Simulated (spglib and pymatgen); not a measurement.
**Yb₄As₆Rh₇: a form to analyse**

```
CELL_PARAMETERS angstrom
     -4.17617     4.17617     4.17617
      4.17617    -4.17617     4.17617
      4.17617     4.17617    -4.17617
ATOMIC_POSITIONS crystal
  Yb 0.50000 0.50000 0.50000
  Yb 0.50000 0.00000 0.00000
  Yb 0.00000 0.00000 0.50000
  Yb 0.00000 0.50000 0.00000
  As 0.67984 0.00000 0.67984
  As 0.32016 0.00000 0.32016
  As 0.00000 0.32016 0.32016
  As 0.00000 0.67984 0.67984
  As 0.67984 0.67984 0.00000
  As 0.32016 0.32016 0.00000
  Rh 0.50000 0.75000 0.25000
  Rh 0.50000 0.25000 0.75000
  Rh 0.75000 0.50000 0.25000
  Rh 0.25000 0.50000 0.75000
  Rh 0.25000 0.75000 0.50000
  Rh 0.75000 0.25000 0.50000
  Rh 0.00000 0.00000 0.00000
```

Question: Write the same structure as an XYZ file.

Answer: 
```xyz
17
Lattice="-4.1762 4.1762 4.1762 4.1762 -4.1762 4.1762 4.1762 4.1762 -4.1762" Properties=species:S:1:pos:R:3 pbc="T T T"
Yb     2.0881     2.0881     2.0881
Yb    -2.0881     2.0881     2.0881
Yb     2.0881     2.0881    -2.0881
Yb     2.0881    -2.0881     2.0881
As     0.0000     5.6783     0.0000
As     0.0000     2.6741     0.0000
As     2.6741     0.0000     0.0000
As     5.6783     0.0000     0.0000
As     0.0000     0.0000     5.6783
As     0.0000     0.0000     2.6741
Rh     2.0881     0.0000     4.1762
Rh     2.0881     4.1762     0.0000
Rh     0.0000     2.0881     4.1762
Rh     4.1762     2.0881     0.0000
Rh     4.1762     0.0000     2.0881
Rh     0.0000     4.1762     2.0881
Rh     0.0000     0.0000     0.0000
```

Coordinates from mp-22062 of the Materials Project (computed, not measured). (spglib and pymatgen; tolerance 0.01 Å.)
